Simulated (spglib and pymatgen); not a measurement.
```cif
data_La6Ni4Sn14
_chemical_formula_sum 'La6 Ni4 Sn14'
_space_group_name_H-M_alt 'Cmmm'
_space_group_IT_number 65
_space_group_name_Hall '-C 2 2'
_cell_length_a 4.62295
_cell_length_b 27.77078
_cell_length_c 4.63304
_cell_angle_alpha 90.000
_cell_angle_beta 90.000
_cell_angle_gamma 90.000
loop_
_atom_site_label
_atom_site_type_symbol
_atom_site_symmetry_multiplicity
_atom_site_Wyckoff_symbol
_atom_site_fract_x
_atom_site_fract_y
_atom_site_fract_z
_atom_site_occupancy
La1 La 4 i 0.00000 0.18439 0.00000 1
La2 La 2 c 0.00000 0.50000 0.50000 1
Ni1 Ni 4 j 0.50000 0.12784 0.50000 1
Sn1 Sn 4 j 0.50000 0.41003 0.50000 1
Sn2 Sn 4 j 0.50000 0.21830 0.50000 1
Sn3 Sn 2 a 0.00000 0.00000 0.00000 1
Sn4 Sn 4 i 0.00000 0.41020 0.00000 1
```

Problem. Decompose the zone-centre vibrations into irreducible representations and say which are IR or Raman active.

Solution. Point group mmm, 12 atoms in the primitive cell, 36 modes. Γ = 5Ag + 5B1g + 5B3g + 7B1u + 7B2u + 7B3u. Acoustic: B1u + B2u + B3u. IR active: 6B1u + 6B2u + 6B3u. Raman active: 5Ag + 5B1g + 5B3g. Silent: none. (Labels as in phonopy's character tables, standard setting.)

Problem. Can this crystal be polar, piezoelectric or chiral, and how many independent tensor components has it?

Solution. 
- Point group = mmm
- Centre of inversion = yes
- Chiral (Sohncke) group = no
- Spontaneous polarisation = forbidden
- Dielectric tensor = 3 independent; non-zero ε11, ε22, ε33
- Piezoelectric tensor = all zero
- Elastic tensor = 9 independent; non-zero C11, C12, C13, C22, C23, C33, C44, C55, C66

(Cartesian frame: a along x, b in the xy plane; Voigt indices.)

Coordinates from mp-13093 of the Materials Project (computed, not measured). (spglib and pymatgen; tolerance 0.01 Å.)
